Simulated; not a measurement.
Reaction (SMILES): Cl[Si](Br)(Br)Br → Br[Si](Br)Br + Cl atom (the Cl-Si bond at the site shown breaks; other sites are not compared here)
Each molecule is optimised on its own at B3LYP-D3(BJ)/def2-TZVP.
Geometry of the first species:
SMILES: Cl[Si](Br)(Br)Br
```xyz
5

Cl    -0.2971    -1.3066     1.9245
Si    -0.0388    -0.1708     0.2515
Br    -1.6666    -0.5981    -1.1758
Br     1.9057    -0.6630    -0.6683
Br    -0.0792     1.9641     0.8088
```

Wanted: bond dissociation energy (electronic energy difference), in kcal/mol. Correlated levels leave the core frozen unless marked. UHF or UKS for open shells. No spin-orbit coupling. Frozen are the shells of the preceding noble gas and the d and f shells that filled before the atom's block. No relativistic terms. CBS(X,Y): correlation extrapolated as X^-3; Hartree-Fock from the larger set.

| level | program | bond dissociation energy (kcal/mol) |
|---|---|---|
| PBE0/STO-3G | unnamed code | 101.8 |
| PBE0/def2-SVP | unnamed code | 100.8 |
| PBE0-D4/def2-TZVPD | unnamed code + dftd4 | 104.1 |
| PBE0/def2-TZVP | unnamed code | 102.2 |
| CAM-B3LYP/def2-TZVPD | unnamed code | 100.0 |
| PBE-QIDH/def2-TZVPD | unnamed code | 106.7 |
| MP2/CBS(def2-TZVPPD,def2-QZVPPD) | unnamed code | 114.7 |

Q: What does CCSD(T)/CBS(def2-TZVPPD,def2-QZVPPD) give?

A: 108.0 kcal/mol, so MP2/CBS(def2-TZVPPD,def2-QZVPPD) differs from it by 6.7 kcal/mol.
